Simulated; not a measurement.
DFT, PBE, plane waves, the program's default PAW files: diamond-structure Si with a vacancy, atoms displaced (Si63), unrelaxed at the host's lattice constant, 63 atoms. Basis and mesh were picked for this test and aren't claimed converged.

Input for the program:
```yaml
crystal:
  lattice:
    - [10.862, 0.0, 0.0]
    - [0.0, 10.862, 0.0]
    - [0.0, 0.0, 10.862]
  atoms:
    - { symbol: Si, position: [0.126389, 0.121375, 0.125039] }
    - { symbol: Si, position: [0.004303, 0.24869, 0.254899] }
    - { symbol: Si, position: [0.122929, 0.372701, 0.376185] }
    - { symbol: Si, position: [0.250008, 0.000147, 0.25195] }
    - { symbol: Si, position: [0.374867, 0.128965, 0.374356] }
    - { symbol: Si, position: [0.249248, 0.251805, 0.001184] }
    - { symbol: Si, position: [0.371493, 0.376766, 0.123593] }
... (53 lines of coordinates left out) ...
    - { symbol: Si, position: [0.875927, 0.627208, 0.87498] }
    - { symbol: Si, position: [0.745359, 0.753433, 0.503081] }
    - { symbol: Si, position: [0.872269, 0.878144, 0.62251] }
kpoints:
  mp_grid: { grid: [2, 2, 2] }
hamiltonian:
  xc: pbe
  pseudopotentials: { kind: paw }
scf:
  occupations: { method: gaussian, width: 0.05 }
output:
  forces: true
```

The program reports k-points after symmetry: 8, bands at the start: 189, electrons: 252, plane waves at Γ: 25173, cutoff (eV): 420, FFT grid: 75×75×75, symmetry operations: 1.

It runs on a single node (Arm Neoverse V2, 96 cores on 1 socket, no SMT, 1 L3 cache group).

Wall times, medians of two to five repeats, each run alone on the node (launch to exit). Processes are pinned to neighbouring cores unless said otherwise. The build: release build for Arm (Neoverse V2), one process with threads; another build can shift the numbers. Scratch files lie in a memory file system.

Measured:

| cores | layout | wall time |
|---|---|---|
| 4 | 4 threads | 26.9 s |
| 8 | 8 threads | 13.6 s |
| 16 | 16 threads | 7.80 s |
| 24 | 24 threads | 5.92 s |
| 48 | 48 threads | 3.95 s |
| 64 | 64 threads | 3.47 s |

Task: Fit T(p) = s + w/p to these times and predict the runs with 32 threads and with 88 threads. How well does the fit hold?

Result: A fit of relative deviations gives s = 1.94 s and w = 96.0 core-seconds; it misses the rows shown by at most 4 %.

| cores | layout | fit | measured | measured against fit |
|---|---|---|---|---|
| 32 | 32 threads | 4.94 s | 4.93 s | -0 % |
| 88 | 88 threads | 3.03 s | 2.75 s | -9 % |

Efficiency, counted from 4 cores, is near one half at 64 cores. The shortest time, 2.7 s, comes at 88 cores. The share that grows most is that of set-up and steps outside the phases: from 1.6 % of the time on 4 cores to 9.6 % on 88. The largest part on 88 cores, band solves (diag), takes 21 s on 4 and 1.7 s there.
